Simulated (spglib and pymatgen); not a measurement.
## TbGaAu: one structure

```
CELL_PARAMETERS angstrom
      5.22218    -2.22968     0.00000
      5.22218     2.22968     0.00000
     -4.76041     0.00000     5.33078
ATOMIC_POSITIONS crystal
  Tb 0.46329 0.46329 0.70255
  Tb 0.53671 0.53671 0.29745
  Ga 0.15763 0.15763 0.10556
  Ga 0.84237 0.84237 0.89444
  Au 0.82299 0.82299 0.28393
  Au 0.17701 0.17701 0.71607
```

### Question
Convert this structure to an XYZ file.

### Answer

```xyz
6
Lattice="5.2222 -2.2297 0.0000 5.2222 2.2297 0.0000 -4.7604 0.0000 5.3308" Properties=species:S:1:pos:R:3 pbc="T T T"
Tb     1.4943     0.0000     3.7451
Tb     4.1896     0.0000     1.5856
Ga     1.1438     0.0000     0.5627
Ga     4.5401     0.0000     4.7681
Au     7.2440     0.0000     1.5136
Au    -1.5600     0.0000     3.8172
```

The structure is the DFT-relaxed one (GGA, GGA+U or r2SCAN) of Materials Project entry mp-1217530. (spglib and pymatgen; tolerance 0.01 Å.)
